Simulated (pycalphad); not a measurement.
CALPHAD calculation (pycalphad, COST 507 light-alloy database (1999)), 1 atm. These are 1990s assessments: newer ones move some temperatures and phases. Phase fractions are per mole of atoms.

### Question
Give the equilibrium state of Zn-17.35Cr (at.%) at 397 °C.

### Answer
CRZN13, fraction 0.890, with 7.1 Cr at.%; BCC_A2, fraction 0.110, with >99.99 Cr at.%.

### Question
Give the equilibrium state of Zn-17.35Cr (at.%) at 877 °C.

### Answer
LIQUID, fraction 0.867, with 4.7 Cr at.%; BCC_A2, fraction 0.133, with >99.99 Cr at.%.

Database names, with the compositions (at.%) that they take in these runs: CRZN13: Zn 93 Cr 7. BCC_A2 is bcc.
